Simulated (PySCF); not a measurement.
Gas-phase reaction: SnI₂ + 2 Cl = SnCl₂ + I₂

Computed with PySCF (xtb for GFN2) and rigid-rotor harmonic-oscillator thermochemistry at 1 bar. † marks an energy on the PBE0/def2-TZVP geometry and frequencies; other levels use their own. MP2 freezes the core. Open shells (unrestricted): Cl (multiplicity 2, electronic degeneracy 6); the rest are closed-shell singlets. GFN2 has no spin-polarisation term. Spin-orbit splitting is ignored; it lowers the true energy and changes the entropy of Cl. I, Sn: scalar-relativistic def2 core potential, no spin-orbit coupling. MP2 isn't extrapolated to the basis-set limit; its ΔH°(298 K) is -313.6 kJ in def2-SVP and -373.2 kJ in def2-TZVPP. The harmonic model lacks anharmonicity and excited electronic states, which grow with temperature; levels with a mode under 35 cm⁻¹ are left out. Soft modes under 120 cm⁻¹ make the harmonic entropy rough for SnI₂, SnCl₂.

| level | ΔE electronic, kJ | ΔH°(298 K), kJ | ΔS°(298 K), J/K | ΔG°(1200 K), kJ |
|---|---|---|---|---|
| GFN2-xTB | -343 | -344 | -112 | -205 |
| HF/def2-TZVP† | -226 | -226 | -115 | -83 |
| MP2/def2-TZVPP† | -373 | -373 | -115 | -230 |
| PBE0/def2-QZVP† | -383 | -383 | -115 | -240 |
| PBE0/def2-SVP† | -357 | -357 | -115 | -214 |
ΔH° is lowest at PBE0/def2-QZVP† and highest at HF/def2-TZVP†. No reference value is set beside these.
